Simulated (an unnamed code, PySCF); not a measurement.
Bond stretch in HCl, singlet.

Levels: RKS-LDA (SVWN5)/6-31G* = restricted LDA (SVWN5)/6-31G*, spherical d in PySCF; UKS-B3LYP/6-31G* = unrestricted B3LYP/6-31G*, spherical d (PySCF); UHF/STO-3G = unrestricted Hartree-Fock/STO-3G in PySCF; MRCISD+Q = unnamed code with FIC MRCISD+Q on CASSCF(8,5)/cc-pVTZ, frozen core.

Energies relative to the lowest point of each curve near equilibrium, in kJ/mol; the last columns give the difference from MRCISD+Q:

```json
[
 {"R / Å": "0.95", "RKS-LDA (SVWN5)/6-31G*": "364.0", "UKS-B3LYP/6-31G*": "353.5", "UHF/STO-3G": "493.1", "MRCISD+Q": "328.0", "RKS-LDA (SVWN5)/6-31G* − MRCISD+Q": "36.0", "UKS-B3LYP/6-31G* − MRCISD+Q": "25.5", "UHF/STO-3G − MRCISD+Q": "165.0"},
 {"R / Å": "1.01", "RKS-LDA (SVWN5)/6-31G*": "217.3", "UKS-B3LYP/6-31G*": "208.8", "UHF/STO-3G": "306.7", "MRCISD+Q": "191.0", "RKS-LDA (SVWN5)/6-31G* − MRCISD+Q": "26.3", "UKS-B3LYP/6-31G* − MRCISD+Q": "17.7", "UHF/STO-3G − MRCISD+Q": "115.6"},
 {"R / Å": "1.10", "RKS-LDA (SVWN5)/6-31G*": "84.3", "UKS-B3LYP/6-31G*": "78.7", "UHF/STO-3G": "128.7", "MRCISD+Q": "69.2", "RKS-LDA (SVWN5)/6-31G* − MRCISD+Q": "15.1", "UKS-B3LYP/6-31G* − MRCISD+Q": "9.5", "UHF/STO-3G − MRCISD+Q": "59.4"},
 {"R / Å": "1.14", "RKS-LDA (SVWN5)/6-31G*": "49.2", "UKS-B3LYP/6-31G*": "45.0", "UHF/STO-3G": "79.1", "MRCISD+Q": "38.2", "RKS-LDA (SVWN5)/6-31G* − MRCISD+Q": "11.0", "UKS-B3LYP/6-31G* − MRCISD+Q": "6.8", "UHF/STO-3G − MRCISD+Q": "40.9"},
 {"R / Å": "1.22", "RKS-LDA (SVWN5)/6-31G*": "9.9", "UKS-B3LYP/6-31G*": "8.1", "UHF/STO-3G": "20.0", "MRCISD+Q": "5.6", "RKS-LDA (SVWN5)/6-31G* − MRCISD+Q": "4.3", "UKS-B3LYP/6-31G* − MRCISD+Q": "2.5", "UHF/STO-3G − MRCISD+Q": "14.3"},
 {"R / Å": "1.26", "RKS-LDA (SVWN5)/6-31G*": "1.8", "UKS-B3LYP/6-31G*": "1.2", "UHF/STO-3G": "6.0", "MRCISD+Q": "0.5", "RKS-LDA (SVWN5)/6-31G* − MRCISD+Q": "1.4", "UKS-B3LYP/6-31G* − MRCISD+Q": "0.8", "UHF/STO-3G − MRCISD+Q": "5.6"},
 {"R / Å": "1.28", "RKS-LDA (SVWN5)/6-31G*": "0.0", "UKS-B3LYP/6-31G*": "0.0", "UHF/STO-3G": "2.2", "MRCISD+Q": "0.0", "RKS-LDA (SVWN5)/6-31G* − MRCISD+Q": "0.0", "UKS-B3LYP/6-31G* − MRCISD+Q": "0.0", "UHF/STO-3G − MRCISD+Q": "2.2"},
 {"R / Å": "1.32", "RKS-LDA (SVWN5)/6-31G*": "0.1", "UKS-B3LYP/6-31G*": "1.2", "UHF/STO-3G": "0.0", "MRCISD+Q": "2.7", "RKS-LDA (SVWN5)/6-31G* − MRCISD+Q": "-2.6", "UKS-B3LYP/6-31G* − MRCISD+Q": "-1.5", "UHF/STO-3G − MRCISD+Q": "-2.7"},
 {"R / Å": "1.33", "RKS-LDA (SVWN5)/6-31G*": "0.8", "UKS-B3LYP/6-31G*": "2.1", "UHF/STO-3G": "0.4", "MRCISD+Q": "4.0", "RKS-LDA (SVWN5)/6-31G* − MRCISD+Q": "-3.2", "UKS-B3LYP/6-31G* − MRCISD+Q": "-1.8", "UHF/STO-3G − MRCISD+Q": "-3.5"},
 {"R / Å": "1.40", "RKS-LDA (SVWN5)/6-31G*": "11.6", "UKS-B3LYP/6-31G*": "14.8", "UHF/STO-3G": "12.9", "MRCISD+Q": "18.9", "RKS-LDA (SVWN5)/6-31G* − MRCISD+Q": "-7.4", "UKS-B3LYP/6-31G* − MRCISD+Q": "-4.1", "UHF/STO-3G − MRCISD+Q": "-6.0"},
 {"R / Å": "1.49", "RKS-LDA (SVWN5)/6-31G*": "36.5", "UKS-B3LYP/6-31G*": "41.9", "UHF/STO-3G": "47.2", "MRCISD+Q": "48.7", "RKS-LDA (SVWN5)/6-31G* − MRCISD+Q": "-12.2", "UKS-B3LYP/6-31G* − MRCISD+Q": "-6.9", "UHF/STO-3G − MRCISD+Q": "-1.5"},
 {"R / Å": "1.57", "RKS-LDA (SVWN5)/6-31G*": "64.7", "UKS-B3LYP/6-31G*": "71.8", "UHF/STO-3G": "89.1", "MRCISD+Q": "80.9", "RKS-LDA (SVWN5)/6-31G* − MRCISD+Q": "-16.1", "UKS-B3LYP/6-31G* − MRCISD+Q": "-9.1", "UHF/STO-3G − MRCISD+Q": "8.2"},
 {"R / Å": "1.73", "RKS-LDA (SVWN5)/6-31G*": "128.2", "UKS-B3LYP/6-31G*": "138.1", "UHF/STO-3G": "185.9", "MRCISD+Q": "150.6", "RKS-LDA (SVWN5)/6-31G* − MRCISD+Q": "-22.5", "UKS-B3LYP/6-31G* − MRCISD+Q": "-12.5", "UHF/STO-3G − MRCISD+Q": "35.2"},
 {"R / Å": "1.93", "RKS-LDA (SVWN5)/6-31G*": "207.7", "UKS-B3LYP/6-31G*": "220.5", "UHF/STO-3G": "261.6", "MRCISD+Q": "233.5", "RKS-LDA (SVWN5)/6-31G* − MRCISD+Q": "-25.9", "UKS-B3LYP/6-31G* − MRCISD+Q": "-13.0", "UHF/STO-3G − MRCISD+Q": "28.0"},
 {"R / Å": "2.10", "RKS-LDA (SVWN5)/6-31G*": "269.6", "UKS-B3LYP/6-31G*": "283.2", "UHF/STO-3G": "294.7", "MRCISD+Q": "292.7", "RKS-LDA (SVWN5)/6-31G* − MRCISD+Q": "-23.1", "UKS-B3LYP/6-31G* − MRCISD+Q": "-9.4", "UHF/STO-3G − MRCISD+Q": "2.1"},
 {"R / Å": "2.29", "RKS-LDA (SVWN5)/6-31G*": "330.4", "UKS-B3LYP/6-31G*": "332.3", "UHF/STO-3G": "314.2", "MRCISD+Q": "343.5", "RKS-LDA (SVWN5)/6-31G* − MRCISD+Q": "-13.1", "UKS-B3LYP/6-31G* − MRCISD+Q": "-11.1", "UHF/STO-3G − MRCISD+Q": "-29.2"},
 {"R / Å": "2.59", "RKS-LDA (SVWN5)/6-31G*": "407.8", "UKS-B3LYP/6-31G*": "375.4", "UHF/STO-3G": "327.3", "MRCISD+Q": "393.2", "RKS-LDA (SVWN5)/6-31G* − MRCISD+Q": "14.7", "UKS-B3LYP/6-31G* − MRCISD+Q": "-17.8", "UHF/STO-3G − MRCISD+Q": "-65.9"},
 {"R / Å": "2.81", "RKS-LDA (SVWN5)/6-31G*": "451.4", "UKS-B3LYP/6-31G*": "392.3", "UHF/STO-3G": "331.0", "MRCISD+Q": "412.2", "RKS-LDA (SVWN5)/6-31G* − MRCISD+Q": "39.2", "UKS-B3LYP/6-31G* − MRCISD+Q": "-19.9", "UHF/STO-3G − MRCISD+Q": "-81.2"},
 {"R / Å": "3.13", "RKS-LDA (SVWN5)/6-31G*": "498.2", "UKS-B3LYP/6-31G*": "405.9", "UHF/STO-3G": "333.0", "MRCISD+Q": "425.2", "RKS-LDA (SVWN5)/6-31G* − MRCISD+Q": "73.0", "UKS-B3LYP/6-31G* − MRCISD+Q": "-19.3", "UHF/STO-3G − MRCISD+Q": "-92.1"},
 {"R / Å": "3.51", "RKS-LDA (SVWN5)/6-31G*": "—", "UKS-B3LYP/6-31G*": "413.3", "UHF/STO-3G": "333.8", "MRCISD+Q": "430.6", "RKS-LDA (SVWN5)/6-31G* − MRCISD+Q": "—", "UKS-B3LYP/6-31G* − MRCISD+Q": "-17.3", "UHF/STO-3G − MRCISD+Q": "-96.8"},
 {"R / Å": "3.80", "RKS-LDA (SVWN5)/6-31G*": "—", "UKS-B3LYP/6-31G*": "415.8", "UHF/STO-3G": "334.0", "MRCISD+Q": "432.0", "RKS-LDA (SVWN5)/6-31G* − MRCISD+Q": "—", "UKS-B3LYP/6-31G* − MRCISD+Q": "-16.2", "UHF/STO-3G − MRCISD+Q": "-98.1"},
 {"R / Å": "4.48", "RKS-LDA (SVWN5)/6-31G*": "—", "UKS-B3LYP/6-31G*": "417.6", "UHF/STO-3G": "334.0", "MRCISD+Q": "432.9", "RKS-LDA (SVWN5)/6-31G* − MRCISD+Q": "—", "UKS-B3LYP/6-31G* − MRCISD+Q": "-15.2", "UHF/STO-3G − MRCISD+Q": "-98.9"},
 {"R / Å": "5.07", "RKS-LDA (SVWN5)/6-31G*": "—", "UKS-B3LYP/6-31G*": "417.9", "UHF/STO-3G": "334.0", "MRCISD+Q": "433.0", "RKS-LDA (SVWN5)/6-31G* − MRCISD+Q": "—", "UKS-B3LYP/6-31G* − MRCISD+Q": "-15.1", "UHF/STO-3G − MRCISD+Q": "-99.0"}
]
```

RKS-LDA (SVWN5)/6-31G* is furthest from MRCISD+Q at 3.13 (73.0 kJ/mol, above); its mean absolute difference over the points is 18.3 kJ/mol.

UKS-B3LYP/6-31G* is furthest from MRCISD+Q at 0.95 (25.5 kJ/mol, above); its mean absolute difference over the points is 11.0 kJ/mol.

UHF/STO-3G is furthest from MRCISD+Q at 0.95 (165.0 kJ/mol, above); its mean absolute difference over the points is 50.1 kJ/mol.

Dashes: no converged value, or the column stops at the first point that the program doubted or that broke a chosen test of continuity, which isn't proof of a fault.

The restricted form behind RKS-LDA (SVWN5)/6-31G* keeps the bonding electrons paired and can't separate into open-shell fragments. The unrestricted determinant behind UKS-B3LYP/6-31G* is spin-contaminated at 2.10 to 5.07 Å (<S²> up to 1.0, against 0.00 for a pure singlet). The unrestricted determinant behind UHF/STO-3G is spin-contaminated at 1.73 to 5.07 Å (<S²> up to 1.0, against 0.00 for a pure singlet).
